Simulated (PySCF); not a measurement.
Gas-phase reaction: 3 H₂SiNH + NH₃ ⇌ 2 N₂ + 3 SiH₄

Method: PySCF energies (xtb for GFN2) plus ideal-gas RRHO corrections (1 bar). † marks an energy on the PBE0/def2-TZVP geometry and frequencies; other levels use their own. CCSD(T) freezes the core. 6-31G* has spherical d functions here. All species are closed-shell singlets. B3LYP is the form with VWN-RPA correlation. H₂SiNH: computed as isolated molecules; such fragments, hydroxides, amides, oligomers or adducts are transient or little studied in the gas. CCSD(T) isn't extrapolated to the basis-set limit.

| level | ΔH°(298 K), kJ |
|---|---|
| B3LYP/6-31G* | … |
| BLYP/def2-TZVP† | … |
| CCSD(T)/def2-TZVPP† | -393 |
| GFN2-xTB | 256 |
| HF/def2-TZVP† | -565 |
| M06-2X/def2-TZVP† | … |
| PBE/def2-SVP | -369 |

**Question.** Fill in the missing entries.

**Answer.** 
- B3LYP/6-31G*, ΔH°(298 K), kJ: -438
- BLYP/def2-TZVP†, ΔH°(298 K), kJ: -350
- M06-2X/def2-TZVP†, ΔH°(298 K), kJ: -373
